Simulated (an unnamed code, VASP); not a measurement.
# Cross-check of Ta2SnCO3F (1T-SnO2 under Ta2COF MXene, AA') between VASP and the unnamed code

Aim: how closely do two programs agree when they are given the same cell, functional and k mesh? Of the first pair: The structure shown is the start of the unnamed-code relaxation below; VASP solves that cell, so the two are compared at the walk's first step.

Main program and level: unnamed code; plane waves, with VASP 6.6.1 beside it; PBE with D3(BJ).

## (1) The structure

The cell holds 8 atoms: 3 O, 1 Sn, 1 F, 2 Ta and 1 C. Its edges and angles: a = 3.223 Å, b = 3.223 Å, c = 49.557 Å, α = 90.0°, β = 90.0°, γ = 120.0°. Vacuum lies along c.

## (2) the unnamed code: relaxation, PBE with D3(BJ)

The unnamed code runs on its default PAW (the set named soft_2) files.

The two programs are compared at the cell with which this relaxation starts, whose forces are those of its first step.

Input file input.yaml:

```yaml
crystal:
  lattice:
    - [3.22304, 0.0, 0.0]
    - [-1.61152, 2.7912345174, 0.0]
    - [0.0, 0.0, 49.5565672078]
  atoms:
    - { symbol: O, position: [0.6666666667, 0.3333333333, 0.4066060491] }
    - { symbol: Sn, position: [0.0, 0.0, 0.4246546599] }
    - { symbol: O, position: [0.3333333333, 0.6666666667, 0.4427032706] }
    - { symbol: F, position: [0.0, 0.0, 0.4992043594] }
    - { symbol: Ta, position: [0.6666666667, 0.3333333333, 0.5187769377], spin: 1.0 }
    - { symbol: C, position: [0.3333333333, 0.6666666667, 0.5444632452] }
    - { symbol: Ta, position: [0.0, 0.0, 0.5701495525], spin: 1.0 }
    - { symbol: O, position: [0.6666666667, 0.3333333333, 0.5933939509] }
  periodic: [true, true, false]
magnetization:
  spin_polarized: true
kpoints:
  mp_grid: { grid: [12, 12, 1] }
hamiltonian:
  xc: pbe
  dispersion: d3bj
scf:
  occupations: { method: fermi_dirac, width: 0.05 }
  convergence: { dr2_threshold: 1.0e-09 }
relax:
  f_tol: 0.004
  max_steps: 90
  cell: {}
output:
  write_potential: true
  write_density: true
  volumetric_format: npy
```

Started as:

```
$ dft run input.yaml --threads 4 --pin off --max-ram 6144MiB --backend cpu --events-out ev --progress --plain --runs-dir out
```

Numbers of over 12 decimals in the logs are rounded to 6 here.

The program printed:

```text
Warning: relax.cell: scf.convergence.dr2_threshold = 1e-9 eV is looser than the 2.15740781444e-10 eV advised for a relaxation that steers and ends on the stress (1e-10 eV for each atom of the cell: 8, times the square of relax.cell.stress_2d_tol = 0.05 N/m over 19.3 Å (the atoms' height at the walk's start and 5 Å past either face), 2.597e-2 GPa, over a crystal's default 0.05). What an SCF threshold leaves in a stress goes as its square root, and in the free energy as the threshold itself, and one threshold admits the most on a small cell: [figures from the program's tests cut] Set scf.convergence.dr2_threshold to 2.15740781444e-10 eV or tighter. [rest of the remark cut]
Engine: dft, x86_64-unknown-linux-gnu
Pseudopotentials: kind: paw
Pseudopotential: O, paw, valence charge 6, recommended cutoff 420 eV (normal), O.paw
Pseudopotential: Sn, paw, valence charge 14, recommended cutoff 420 eV (normal), Sn.paw
Pseudopotential: F, paw, valence charge 7, recommended cutoff 420 eV (normal), F.paw
Pseudopotential: Ta, paw, valence charge 13, recommended cutoff 420 eV (normal), Ta.paw
Pseudopotential: C, paw, valence charge 4, recommended cutoff 420 eV (normal), C.paw
Functional definition: PBE
  parameter kappa = 0.804
  parameter beta = 0.066725
  exchange = pbe_x(kappa = kappa, mu = beta*pi^2/3)
  correlation = pbe_c(beta = beta)
Crystal: 8 atoms, lattice volume = 445.824 Å³
Basis set: ecut = 420 eV, 8865 PW (Γ), exchange–correlation on 48×48×720 points (8 copies of the dense FFT grid, shifted against one another)
Bands: 44, of which v1, the nominal top of the filled ones, is band 35 counted from 1 (34 counted from 0)
Symmetry: 6 space group operations
Space group: P3m1 (ITA 156), of the structure as read, at distance tolerance 7.6e-5 Å
Magnetic group: BNS 156.49 (UNI 1279), of the structure as read, at distance tolerance 7.6e-5 Å
k-points: 19 of 144 (time reversal used)
Non-local potential: O, projectors of the file, l = 0: 2, l = 1: 2, l = 2: 1
Non-local potential: Sn, projectors of the file, l = 0: 2, l = 1: 2, l = 2: 2, l = 3: 2
Non-local potential: F, projectors of the file, l = 0: 2, l = 1: 2, l = 2: 1
Non-local potential: Ta, projectors of the file, l = 0: 3, l = 1: 2, l = 2: 2, l = 3: 1
Non-local potential: C, projectors of the file, l = 0: 2, l = 1: 2, l = 2: 1
PAW form: soft (Blöchl's): semilocal exchange-correlation on the pseudo side does not see the compensation charge
PAW one-centre angular grid: O, 110 points (default); XC on 64 Gauss nodes
PAW one-centre angular grid: Sn, 590 points (default); XC on 64 Gauss nodes
PAW one-centre angular grid: F, 110 points (default); XC on 64 Gauss nodes
PAW one-centre angular grid: Ta, 590 points (default); XC on 64 Gauss nodes
PAW one-centre angular grid: C, 110 points (default); XC on 64 Gauss nodes
Starting moments: Σ|m| = 2 μB on 2 of 8 sites
Initial wavefunctions: pseudopotential atomic-orbital guess
Functional: x = pbe(κ = 0.804, μ = 0.219515), c = pbe(β = 0.066725)
SCF iter   1: F=—  HF=-28660.903466 eV  |F-HF|=—  |Δ(HF+E_count)|=         —  Δρ=3.80e-2 (↑3.80e-2 ↓3.64e-2)  dr2=3.65e1  dr2_m=1.65e-1  M=0.529 μB ∫|m|=0.668 μB  β_m=0.30  ethr=3.10e-3  ⟨swp⟩=14.8  Hψ=11787  notcnv=0  defer=3
Mixer restart at iter 1: flushing history
preconditioner: auto → LDOS  [metal: Δε(μ)=0.033 eV  Ē_g=14.422 eV  σ=0.050 eV  W_gap=0.16  n_scr=30 (ndim 8)  ℏωp=12.6 eV  f_vac=0.749  D(μ)=1.60/eV (n_scr^D=12)]
spin=Collinear: LDOS preconditioning applied to the charge; magnetization (m = ρ↑ − ρ↓) channel mixes plain (no charge-response kernel on spin).
SCF iter   2: F=—  HF=-28654.040464 eV  |F-HF|=—  |Δ(HF+E_count)|=    6.86e0  Δρ=1.71e-2 (↑1.71e-2 ↓1.52e-2)  dr2=8.05e0  dr2_m=9.22e-2  M=0.441 μB ∫|m|=0.576 μB  β_m=0.39  ethr=3.10e-3  ⟨swp⟩=4.5  Hψ=4828  notcnv=0  defer=77
SCF iter   3: F=—  HF=-28652.719477 eV  |F-HF|=—  |Δ(HF+E_count)|=    1.32e0  Δρ=6.67e-3 (↑6.67e-3 ↓5.73e-3)  dr2=4.23e-1  dr2_m=2.85e-2  M=0.328 μB ∫|m|=0.440 μB  β_m=0.45  ethr=3.10e-3  ⟨swp⟩=4.7  Hψ=4298  notcnv=0  defer=66
SCF iter   4: F=—  HF=-28652.782490 eV  |F-HF|=—  |Δ(HF+E_count)|=   6.30e-2  Δρ=2.95e-3 (↑2.95e-3 ↓2.77e-3)  dr2=4.50e-2  dr2_m=1.02e-2  M=0.208 μB ∫|m|=0.285 μB  β_m=0.58  ethr=6.13e-4  ⟨swp⟩=3.3  Hψ=3935  notcnv=0  defer=65
[...]
SCF iter   4: F=-28654.393120 eV  HF=-28654.393120 eV  |F-HF|=1.41e-9  |Δ(HF+E_count)|=  4.73e-10  Δρ=2.51e-7 (↑2.51e-7 ↓2.50e-7)  dr2=7.16e-10  dr2_m=4.45e-14  M=-0.000 μB ∫|m|=0.000 μB  ethr=1.45e-12  ⟨swp⟩=21.2  Hψ=17946  notcnv=0
the starting moments were not kept: the SCF closed with an absolute magnetisation of 2.5e-7 μB, where they sum to 2 μB in size (2 sites). That is at most 0.1 of that sum. Measured as dr2_m measures the in/out step, that magnetisation stands 1.1e-14 eV from none, at or under the dr2_threshold of 1.0e-9 eV: it is no larger than a step whose dr2_m would equal this threshold.
SCF 10 converged in 4 iterations: F = -28654.393120 eV  dr2 = 7.16e-10
relax step  10: F+E_penalty+E_count = -28654.39312005 eV  Δ(F+E_penalty+E_count) = +4.412e-4 eV  max|allowed force component| = 2.457e-3 eV/Å  Δτ_max = 0.0000 Å  P = -0.006 N/m  Ω = 429.247 Å³  fix = [c, alpha, beta]  reactions: c -0.000 N/m  stress off target by 6.12e-3 N/m on what of the cell is left free  SCF on the basis re-selected at this cell (its energy is not comparable with the rows above)  (4 SCF iters)
basis re-selected at this cell: Δ(F+E_penalty+E_count) = +4.412e-4 eV, ΔP = -0.006 N/m vs the last step (what re-selecting the basis moved, of the pressure what is left beyond the Pulay correction that the steps carried, after the strain that the cell walked since its last selection, with what the two solves' SCF thresholds leave and, on support functions, any second-order correction that the steps lacked; it is no m [...]
WARN: The output density's exchange-correlation potential varies sharply where the density is thin. Do not read a vacuum level from v_tot or v_xc, or from such a field of the output density. On a cell that repeats whose density bears no net charge and no dipole along the vacuum's axis use v_es (v_loc + v_h of the components); under efield.dipole_correction with no amplitude use v_es + v_field, which holds any externa [...]
SCF converged after 4 iterations
Magnetization: -0.0000 μB (34.5000 up, 34.5000 down)
Absolute magnetization: 0.0000 μB (∫|ρ↑−ρ↓|, with the PAW one-centre terms)
Spin contamination: 0.0000 ħ² per cell (⟨S²⟩ above its minimum at these occupations)
Per-site moments (μB) at R_I (Å): [(1.518292797109828e-10, 0.865978), (-3.688852475237866e-10, 0.865978), (-4.041365131090602e-11, 0.869178), (9.067217318564912e-9, 0.946551), (-3.3641769866437996e-8, 0.882075), (1.208797961058247e-8, 0.882075), (1.94033225253216e-8, 0.873467), (-5.5550575011963704e-8, 0.873467)]
Free energy (F): -28654.393120 eV
Harris-Foulkes:  -28654.393120 eV  (|F-HF|=1.41e-9)
Internal energy: -28654.379554 eV  (E = F + TS)
E sigma→0 (E₀):  -28654.386337 eV
Entropy (-TS):   -0.013566 eV (-1.696 meV/atom)
Fermi energy:    -5.436053 eV
--- Per-component energies (eV) ---
  E_band       = -1678.046291
  E_kinetic    = 1744.750028
  E_local      = -437863.258536  (includes V_loc(G=0)·N_el)
  E_nonlocal   = 243.632191
  E_hartree    = 217960.814437
  E_xc         = -1167.687806
  E_vxc        = -948.063243  (∫ρ·V_xc dr)
  E_paw        = -21713.502630  (= ΣΔE_a)
  E_vpaw       = -776.746592  (= ΣTr[D̂ρ^β])
  E_aug_tail   = 0.009610  (compensation charges beyond the density's cutoff)
  E_ewald      = 212142.565447
  E_disp       = -1.702295  (pairwise vdW)
  E_smearing   = -0.013566  (= −TS)
  E_closure    = -0.000000  (closes the sum)
  Σ components = -28654.393120   (vs F -28654.393120, Δ=0.00e0)
--- Forces (eV/Å), atoms counted from 1 ---
  atom   1  O     -0.00000000    -0.00000000    -0.00006512
  atom   2  Sn     0.00000000     0.00000000    -0.00048107
  atom   3  O     -0.00000000     0.00000000     0.00043248
  atom   4  F      0.00000000    -0.00000000     0.00055458
  atom   5  Ta     0.00000000     0.00000000    -0.00128578
  atom   6  C      0.00000000    -0.00000000     0.00245727
  atom   7  Ta     0.00000000     0.00000000    -0.00159073
  atom   8  O      0.00000000     0.00000000    -0.00002112
  max |Σ_I F_I| component: 5.03e-7 eV/Å
--- 2D stress c σ (N/m, compression-positive) ---
       -0.006119       0.000000       0.000000
        0.000000      -0.006119      -0.000000
        0.000000      -0.000000      -0.000000
  P = ½ c Tr σ = -0.0061 N/m
--- Band table (eV; the first three rows and the last of 38) ---
  k-point 0 ↑: bands = [... 31 lower, -8.9357, -8.9357, -6.3735, -6.3735, -5.7498, -5.4475, -3.6869, -3.5035, ... 5 higher]
  k-point 1 ↑: bands = [... 31 lower, -9.0479, -8.9007, -6.5419, -6.2138, -5.3976, -5.3905, -3.8103, -3.3652, ... 5 higher]
  k-point 2 ↑: bands = [... 31 lower, -9.0009, -8.8947, -6.8979, -5.7639, -5.3439, -4.6094, -3.7359, -3.1111, ... 5 higher]
  k-point 18 ↓: bands = [... 31 lower, -8.9270, -8.8779, -5.6664, -5.3607, -4.7219, -3.2120, -2.6804, -2.1314, ... 5 higher]
  the weakly bound empty levels are not read free of the cell's end (no_gap_told)
--- Relaxed structure (8 steps of the walk, 8 accepted, 2 SCFs on fresh bases) ---
  F+E_penalty+E_count = -28654.39312005 eV   max|allowed force component| = 2.457e-3 eV/Å   (the final SCF, on the basis selected at the relaxed cell)
  cell:  # Å, volume = 429.2472 Å³
    - [3.162553, 0, 0]
    - [-1.581276, 2.738851, 0]
    - [0, 0, 49.5565672078]
  atoms:
    - { symbol: O, position: [0.666667, 0.333333, 0.404309] }
    - { symbol: Sn, position: [1.7347234759765057e-17, -9.251858538489721e-17, 0.425215] }
    - { symbol: O, position: [0.333333, 0.666667, 0.446436] }
    - { symbol: F, position: [1.7347234759768817e-17, -9.251858538488969e-17, 0.494638] }
    - { symbol: Ta, position: [0.666667, 0.333333, 0.522683] }
    - { symbol: C, position: [0.333333, 0.666667, 0.545142] }
    - { symbol: Ta, position: [1.7347234759769384e-17, -9.251858538488856e-17, 0.569945] }
    - { symbol: O, position: [0.666667, 0.333333, 0.591583] }
```

The job ended after 2.9 min (4 threads of Intel Xeon Platinum 8488C (Sapphire Rapids), shared host; peak memory 1.3 GiB).

(Continued in part 2 of 2.)

[Lines on the potential files, build, host, timing and source positions are cut from VASP's logs without a mark.]

[Logs are printed without paths, hosts, clocks, repeated set-up lines and the standing remarks that a program may print on its own settings, such as how far it seeks lower states.]

[Hosts, paths, dates, database ids (printed as entryN), source tags and the programs' standing remarks are cut or masked in the printed files.]

[VASP runs that did not converge can be left out without a line of their own.]
